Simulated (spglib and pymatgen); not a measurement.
The cell below is in an arbitrary setting: basis, origin, orientation and order of atoms are not standard.

```yaml
crystal:
  lattice:
    - [11.38658, 8.94503, -3.41714]
    - [-4.99158, -9.25323, 2.48173]
    - [-7.01715, 4.47983, -4.69244]
  atoms:
    - { symbol: Ce, position: [0.44853, 0.05230, 0.40680] }
    - { symbol: Ce, position: [0.70255, 0.87516, 0.29266] }
    - { symbol: Ce, position: [0.38553, 0.05814, 0.97564] }
    - { symbol: Ce, position: [0.76555, 0.86932, 0.72382] }
    - { symbol: O, position: [0.01140, 0.64883, 0.59337] }
    - { symbol: O, position: [0.01107, 0.78156, 0.90156] }
    - { symbol: O, position: [0.47907, 0.98496, 0.13696] }
    - { symbol: O, position: [0.02260, 0.16003, 0.60457] }
    - { symbol: O, position: [0.67201, 0.94250, 0.56250] }
    - { symbol: O, position: [0.32128, 0.68265, 0.42807] }
    - { symbol: O, position: [0.40863, 0.92433, 0.76397] }
    - { symbol: O, position: [0.31591, 0.07659, 0.50895] }
    - { symbol: O, position: [0.11096, 0.97233, 0.21775] }
    - { symbol: O, position: [0.12848, 0.76743, 0.09489] }
    - { symbol: O, position: [0.74245, 0.00313, 0.93549] }
    - { symbol: O, position: [0.82980, 0.24481, 0.27139] }
    - { symbol: O, position: [0.13968, 0.27863, 0.10609] }
    - { symbol: O, position: [0.04012, 0.95513, 0.48171] }
    - { symbol: O, position: [0.14001, 0.14590, 0.79790] }
    - { symbol: O, position: [0.83517, 0.85087, 0.19051] }
    - { symbol: P, position: [0.23577, 0.42879, 0.31702] }
    - { symbol: P, position: [0.24023, 0.32359, 0.70736] }
    - { symbol: P, position: [0.91085, 0.60387, 0.99210] }
    - { symbol: P, position: [0.91531, 0.49867, 0.38244] }
```

### Question
Determine the space group and list the independent atoms.

### Answer
Monoclinic, point group 2/m, Pearson symbol mP24; the primitive cell holds 24 atoms. Sites, in one of the equivalent choices of origin:

Space group P2₁/c (No. 14); a = 6.470 Å, b = 7.033 Å, c = 8.200 Å, α = 90.00°, β = 126.28°, γ = 90.00°

| atom | site | symmetry | x | y | z |
|---|---|---|---|---|---|
| Ce | 4e | 1 | 0.1841 | 0.1585 | 0.2844 |
| P | 4e | 1 | 0.6929 | 0.1625 | 0.3048 |
| O | 4e | 1 | 0.4188 | 0.2133 | 0.1275 |
| O | 4e | 1 | 0.3326 | 0.6052 | 0.0268 |
| O | 4e | 1 | 0.1922 | 0.5056 | 0.2492 |
| O | 4e | 1 | 0.1163 | 0.8305 | 0.1177 |

Coordinates from mp-4136 of the Materials Project (computed, not measured). Worked out with spglib and pymatgen to 0.01 Å.
